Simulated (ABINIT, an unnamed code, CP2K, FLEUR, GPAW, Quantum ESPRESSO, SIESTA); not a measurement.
One structure in several programs: ZrTi (P1, 2 atoms in the cell)

Self-consistent single point.

```
CELL_PARAMETERS angstrom
      3.11193     0.00000     0.00000
      0.00000     3.11193     0.00000
      0.00000     0.00000     4.19777
ATOMIC_POSITIONS crystal
  Zr 0.50218 0.50043 0.51664
  Ti 0.99782 0.99957 0.98336
```

All programs got the same cell, k-point mesh and kind of occupations (in the unnamed code's words: kpoints.mp_grid.grid = 8 8 6; scf.occupations.method = gaussian; scf.occupations.width = 0.0073 Ry); potentials, basis and cutoffs are each program's usual ones.

| code | model | pressure (GPa) | largest force (eV/Å) | k-points | cutoff |
|---|---|---|---|---|---|
| SIESTA | LDA PW92, numerical atomic orbitals DZP, PseudoDojo LDA standard norm-conserving potentials (rewritten from UPF to PSML) | -8.39 | 0.562 | 223 | grid 350 Ry |
| ABINIT | LDA (PW92), norm-conserving pseudopotentials (PseudoDojo nc-sr-04 LDA standard) | -6.76 | 0.547 | 196 | 42 Ha |
| CP2K | LDA (Pade form), GPW, TZVP-MOLOPT-SR-GTH basis, GTH-PADE potentials (GTH_POTENTIALS) | -6.60 | 0.563 | 196 | grid 600 Ry |
| Quantum ESPRESSO | LDA (PZ), GBRV 1.5 ultrasoft (LDA) pseudopotentials | -6.81 | 0.548 | 196 | 50 Ry |
| FLEUR | LDA (Perdew-Zunger), all-electron FLAPW (FLEUR), scalar-relativistic valence | – | 0.573 | 196 | Kmax 3.9 1/bohr |
| unnamed code | LDA (PW92), PAW files made with PBE | -6.83 | 0.545 | 196 | default |
| GPAW | LDA (Perdew-Wang 92), GPAW PAW datasets LDA (gpaw-data 1.0.1) | -6.98 | 0.540 | 196 | 800 eV |

A dash marks a value that a program does not give, or that is left out as unsure.

The spread over the programs that give each value: pressure within 1.79 GPa; largest force within 0.033 eV/Å.

The starting cell comes from a database of computed structures (which also holds hypothetical and non-ambient phases and stackings), without a prior relaxation at this level. Its atoms were displaced at random from the sites of space group no. 123. On the unnamed code's run: Spin polarisation is off. In the base run, with a pressure of about -7 GPa the cell is away from its equilibrium volume at this level.

### Question
Why do the programs differ, and what cannot be compared?

### Answer
Differences of this kind can come from the potentials, where these differ, and from what each basis and cutoff leave unconverged. The zero of total energies and Fermi levels follows the potentials and each program's conventions, so they are not compared here. SIESTA and CP2K use small atom-centred bases, whose incompleteness enters pressures, forces and empty levels differently from a plane-wave cutoff. FLEUR treats all electrons, but the usual bases taken here (sphere radii, linearisation, local orbitals, empty states) were not tested for convergence, so the values are no reference for the others. The unnamed code's pressure is given at a fixed set of plane waves, as the other plane-wave codes print theirs. The unnamed code's smearing width was typed in Ry to four decimals, so it matches the others to a few per cent. The same LDA comes in different parametrisations, which differ slightly. The programs reduce the same mesh by symmetry to different extents, which changes the work and not the result. In the pressure, SIESTA (by 1.57) lies more than 1 GPa from the median of the plane-wave programs.

Left out of this page: Elk (not drawn, or without a comparable value).

The unnamed code is a first-principles code.

Keys are those of the unnamed code.
